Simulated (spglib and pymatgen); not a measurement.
# Gd$_{2}$Sc$_{3}$Si$_{4}$ in Pnma

Space group Pnma (No. 62); a = 6.9447 Å, b = 13.8199 Å, c = 7.2716 Å, α = 90.00°, β = 90.00°, γ = 90.00°

| atom | site | symmetry | x | y | z |
|---|---|---|---|---|---|
| Gd | 8d | 1 | 0.0096 | 0.5967 | 0.1737 |
| Sc | 4c | .m. | 0.1616 | 0.2500 | 0.5050 |
| Sc | 8d | 1 | 0.3277 | 0.1237 | 0.1753 |
| Si | 4c | .m. | 0.0335 | 0.2500 | 0.1201 |
| Si | 4c | .m. | 0.2144 | 0.7500 | 0.3776 |
| Si | 8d | 1 | 0.1547 | 0.0387 | 0.4638 |

Task: Generate every atomic position in the conventional cell.

Result: 36 atoms, in fractional coordinates:

```csv
atom,x,y,z
Gd,0.0096,0.5967,0.1737
Gd,0.0096,0.9033,0.1737
Gd,0.4904,0.0967,0.6737
Gd,0.4904,0.4033,0.6737
Gd,0.5096,0.5967,0.3263
Gd,0.5096,0.9033,0.3263
Gd,0.9904,0.0967,0.8263
Gd,0.9904,0.4033,0.8263
Sc,0.1616,0.2500,0.5050
Sc,0.3384,0.7500,0.0050
Sc,0.6616,0.2500,0.9950
Sc,0.8384,0.7500,0.4950
Sc,0.1723,0.6237,0.6753
Sc,0.1723,0.8763,0.6753
Sc,0.3277,0.1237,0.1753
Sc,0.3277,0.3763,0.1753
Sc,0.6723,0.6237,0.8247
Sc,0.6723,0.8763,0.8247
Sc,0.8277,0.1237,0.3247
Sc,0.8277,0.3763,0.3247
Si,0.0335,0.2500,0.1201
Si,0.4665,0.7500,0.6201
Si,0.5335,0.2500,0.3799
Si,0.9665,0.7500,0.8799
Si,0.2144,0.7500,0.3776
Si,0.2856,0.2500,0.8776
Si,0.7144,0.7500,0.1224
Si,0.7856,0.2500,0.6224
Si,0.1547,0.0387,0.4638
Si,0.1547,0.4613,0.4638
Si,0.3453,0.5387,0.9638
Si,0.3453,0.9613,0.9638
Si,0.6547,0.0387,0.0362
Si,0.6547,0.4613,0.0362
Si,0.8453,0.5387,0.5362
Si,0.8453,0.9613,0.5362
```

Coordinates from mp-1213579 of the Materials Project (computed, not measured). Analysis: spglib and pymatgen, 0.01 Å.
